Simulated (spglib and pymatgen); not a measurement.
```cif
data_O6Tl8
_chemical_formula_sum 'Tl8 O6'
_space_group_name_H-M_alt 'P 1'
_space_group_IT_number 1
_cell_length_a 7.74671
_cell_length_b 3.50292
_cell_length_c 11.06496
_cell_angle_alpha 90.000
_cell_angle_beta 109.250
_cell_angle_gamma 90.000
loop_
_space_group_symop_operation_xyz
  'x, y, z'
loop_
_atom_site_label
_atom_site_type_symbol
_atom_site_fract_x
_atom_site_fract_y
_atom_site_fract_z
_atom_site_occupancy
Tl1 Tl 0.42844 0.75000 0.60825 1
Tl2 Tl 0.57156 0.25000 0.39175 1
Tl3 Tl 0.07774 0.25000 0.37212 1
Tl4 Tl 0.92226 0.75000 0.62788 1
Tl5 Tl 0.30371 0.25000 0.84599 1
Tl6 Tl 0.69629 0.75000 0.15401 1
Tl7 Tl 0.76886 0.25000 0.86512 1
Tl8 Tl 0.23114 0.75000 0.13488 1
O1 O 0.23174 0.25000 0.59987 1
O2 O 0.76826 0.75000 0.40013 1
O3 O 0.47673 0.25000 0.17833 1
O4 O 0.52327 0.75000 0.82167 1
O5 O 0.63715 0.25000 0.60890 1
O6 O 0.36285 0.75000 0.39110 1
```

Problem. Find the space group, the conventional cell and the occupied Wyckoff positions.

Solution. Monoclinic, point group 2/m, Pearson symbol mP14; the primitive cell holds 14 atoms. Sites, in one of the equivalent choices of origin:

Space group P2₁/m (No. 11); a = 7.7467 Å, b = 3.5029 Å, c = 11.0650 Å, α = γ = 90.00°, β = 109.25°

```csv
atom,site,symmetry,x,y,z
Tl,2e,m,0.5716,0.2500,0.3918
Tl,2e,m,0.0777,0.2500,0.3721
Tl,2e,m,0.3037,0.2500,0.8460
Tl,2e,m,0.2311,0.7500,0.1349
O,2e,m,0.2317,0.2500,0.5999
O,2e,m,0.4767,0.2500,0.1783
O,2e,m,0.6371,0.2500,0.6089
```

Coordinates from mp-27684 of the Materials Project (computed, not measured). Analysis: spglib and pymatgen, 0.01 Å.
